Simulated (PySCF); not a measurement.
Gas-phase reaction: AlH3.NH3 + 3 AlCl2NH2 + 2 Al ⇌ 2 N2 + 6 AlH2Cl

Method: PySCF energies plus ideal-gas RRHO corrections (1 bar). † marks an energy on the PBE0/def2-TZVP geometry and frequencies; other levels use their own. CCSD(T) freezes the core. 6-31G* has spherical d functions here. Open shells (unrestricted): Al (multiplicity 2, electronic degeneracy 6); the rest are closed-shell singlets. Spin-orbit splitting is ignored; it lowers the true energy and changes the entropy of Al. B3LYP is the form with VWN-RPA correlation. Adducts (AlH3.NH3) have no counterpoise correction, and HF, PBE, BLYP, B3LYP and PBE0 lack dispersion. AlH3.NH3, AlCl2NH2, AlH2Cl: computed as isolated molecules; such fragments, hydroxides, amides, oligomers or adducts are transient or little studied in the gas. CCSD(T) isn't extrapolated to the basis-set limit; its ΔH°(298 K) is 32.3 kJ in def2-SVP and 114.0 kJ in def2-TZVPP. The harmonic model lacks anharmonicity and excited electronic states, which grow with temperature; levels with a mode under 35 cm⁻¹ are left out.

ΔH° and ΔS° at 298 K: B3LYP/def2-TZVP† 93 kJ, 334 J/K; CCSD(T)/def2-TZVPP† 114 kJ, 334 J/K; HF/6-31G* 0 kJ, 340 J/K.

### Question
With the heat capacities included, give log10 K (1 bar) at 500, 1200, 1600, 1800, 2000 K from B3LYP/def2-TZVP†, CCSD(T)/def2-TZVPP†, HF/6-31G*.

### Answer
```
T (K)  B3LYP/def2-TZVP†  CCSD(T)/def2-TZVPP†  HF/6-31G*
-----  ----------------  -------------------  ---------
500                 7.7                  5.5       17.7
1200               12.9                 12.0       17.3
1600               13.7                 13.0       17.1
1800               13.9                 13.3       17.0
2000               14.1                 13.6       16.9
```
